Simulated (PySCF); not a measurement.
Gas-phase reaction: 2 AlH₃ + 3 AlCl₂F → 3 AlHCl₂ + 2 Al + 3 HF

Method: PySCF energies (xtb for GFN2) plus ideal-gas RRHO corrections (1 bar). † marks an energy on the PBE0/def2-TZVP geometry and frequencies; other levels use their own. MP2 freezes the core. Open shells (unrestricted): Al (multiplicity 2, electronic degeneracy 6); the rest are closed-shell singlets. GFN2 has no spin-polarisation term. Spin-orbit splitting is ignored; it lowers the true energy and changes the entropy of Al. AlH₃, AlHCl₂: computed as isolated molecules; such fragments, hydroxides, amides, oligomers or adducts are transient or little studied in the gas. MP2 isn't extrapolated to the basis-set limit; its ΔH°(298 K) is 923.7 kJ in def2-SVP and 909.6 kJ in def2-TZVPP. The harmonic model lacks anharmonicity and excited electronic states, which grow with temperature; levels with a mode under 35 cm⁻¹ are left out.

```tsv
level	ΔE electronic, kJ	ΔH°(298 K), kJ	ΔS°(298 K), J/K	ΔG°(1600 K), kJ
GFN2-xTB	1537	1557	363	981
MP2/def2-SVP†	902	924	369	334
PBE/def2-SVP	893	913	368	327
PBE/def2-TZVP†	843	864	369	274
PBE0/def2-QZVP†	841	863	369	272
PBE0/def2-TZVP	854	875	369	285
LDA/def2-TZVP†	911	933	369	342
```
ΔH° is lowest at PBE0/def2-QZVP† and highest at GFN2-xTB. No reference value is set beside these.
